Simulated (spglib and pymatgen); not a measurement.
# Yb$_{4}$MgPd: one structure

Space group F-43m (No. 216); a = 14.320 Å, b = 14.320 Å, c = 14.320 Å, α = 90.00°, β = 90.00°, γ = 90.00°

```csv
atom,site,symmetry,x,y,z
Yb,24f,2.mm,0.0000,0.0000,0.3057
Yb,24g,2.mm,0.2500,0.2500,0.5584
Yb,16e,.3m,0.0936,0.0936,0.0936
Mg,16e,.3m,0.3282,0.3282,0.3282
Pd,16e,.3m,0.8898,0.8898,0.8898
```

Question: Which lines does a powder of this crystal give with neutron radiation (λ = 1.5401 Å)?

Answer: Simulated powder pattern, neutron, λ = 1.5401 Å (kinematic, ideal powder, no thermal factors, coherent scattering alone; the 30 strongest lines at most, above 1 %, up to 2θ = 90°):

| 2θ (°) | d (Å) | I/Imax (%) | hkl |
|---|---|---|---|
| 10.69 | 8.268 | 4.9 | (111) |
| 24.84 | 3.580 | 5.2 | (400) |
| 27.11 | 3.285 | 36 | (331) |
| 30.55 | 2.923 | 59 | (422) |
| 32.45 | 2.756 | 100 | (511)+(333) |
| 35.42 | 2.531 | 39 | (440) |
| 37.10 | 2.421 | 6.9 | (531) |
| 41.29 | 2.184 | 6.0 | (533) |
| 45.17 | 2.005 | 12 | (551)+(711) |
| 45.63 | 1.986 | 5.1 | (640) |
| 48.79 | 1.864 | 18 | (731)+(553) |
| 52.23 | 1.749 | 29 | (733) |
| 54.30 | 1.688 | 98 | (822)+(660) |
| 55.51 | 1.654 | 27 | (555)+(751) |
| 58.67 | 1.572 | 4.6 | (911)+(753) |
| 61.72 | 1.501 | 7.8 | (931) |
| 64.69 | 1.439 | 31 | (755)+(933) |
| 66.51 | 1.404 | 26 | (10 2 0)+(862) |
| 67.59 | 1.384 | 32 | (951)+(773) |
| 70.78 | 1.330 | 5.4 | (10 4 0)+(864) |
| 72.18 | 1.307 | 4.6 | (10 4 2) |
| 75.97 | 1.251 | 5.4 | (955)+(11 3 1) |
| 76.31 | 1.246 | 4.9 | (10 4 4)+(882) |
| 77.67 | 1.228 | 7.8 | (10 6 0)+(866) |
| 78.69 | 1.215 | 25 | (973)+(11 3 3) |
| 80.37 | 1.193 | 29 | (884)+(12 0 0) |
| 81.38 | 1.181 | 50 | (11 5 1)+(777) |
| 83.05 | 1.162 | 60 | (10 6 4)+(12 2 2) |
| 88.37 | 1.105 | 10 | (10 8 2) |
| 89.37 | 1.095 | 13 | (11 5 5)+(11 7 1) |

Coordinates from mp-866208 of the Materials Project (computed, not measured). Worked out with spglib and pymatgen to 0.01 Å.
